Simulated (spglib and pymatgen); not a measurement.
**TePdSe structure problem**

```cif
data_PdSeTe
_chemical_formula_sum 'Te1 Pd1 Se1'
_space_group_name_H-M_alt 'P3m1'
_space_group_IT_number 156
_space_group_name_Hall 'P 3 -2"'
_cell_length_a 3.92744
_cell_length_b 3.92744
_cell_length_c 5.02889
_cell_angle_alpha 90.000
_cell_angle_beta 90.000
_cell_angle_gamma 120.000
loop_
_atom_site_label
_atom_site_type_symbol
_atom_site_symmetry_multiplicity
_atom_site_Wyckoff_symbol
_atom_site_fract_x
_atom_site_fract_y
_atom_site_fract_z
_atom_site_occupancy
Te1 Te 1 a 0.00000 0.00000 0.73055 1
Pd1 Pd 1 b 0.33333 0.66667 0.00891 1
Se1 Se 1 c 0.66667 0.33333 0.26054 1
```

Task: Which lines does a powder of this crystal give with neutron radiation (λ = 1.5401 Å)?

Result: Simulated powder pattern, neutron, λ = 1.5401 Å (kinematic, ideal powder, no thermal factors, coherent scattering alone; the 30 strongest lines at most, above 1 %, up to 2θ = 90°):

| 2θ (°) | I/Imax (%) | hkl |
|---|---|---|
| 17.62 | 7.9 | (0001) |
| 26.17 | 1.8 | (1 0 -1 0) |
| 31.72 | 100 | (0 1 -1 1)+(1 0 -1 1) |
| 35.67 | 4.3 | (0002) |
| 44.77 | 49 | (1 0 -1 2)+(0 1 -1 2) |
| 46.18 | 53 | (1 1 -2 0) |
| 49.79 | 6.8 | (1 1 -2 1) |
| 54.69 | 3.2 | (0003) |
| 57.11 | 36 | (2 0 -2 1)+(0 2 -2 1) |
| 59.68 | 11 | (1 1 -2 2) |
| 61.61 | 26 | (1 0 -1 3)+(0 1 -1 3) |
| 66.27 | 26 | (0 2 -2 2)+(2 0 -2 2) |
| 74.31 | 12 | (1 1 -2 3) |
| 75.54 | 7.6 | (0004) |
| 76.38 | 48 | (1 2 -3 1)+(2 1 -3 1) |
| 80.33 | 19 | (0 2 -2 3)+(2 0 -2 3) |
| 81.54 | 3.1 | (1 0 -1 4)+(0 1 -1 4) |
| 84.56 | 39 | (2 1 -3 2)+(1 2 -3 2) |
| 85.56 | 22 | (3 0 -3 0) |
| 88.25 | 3.2 | (3 0 -3 1)+(0 3 -3 1) |

The structure is the DFT-relaxed one (GGA, GGA+U or r2SCAN) of Materials Project entry mp-1217263. By spglib and pymatgen, symprec 0.01 Å.
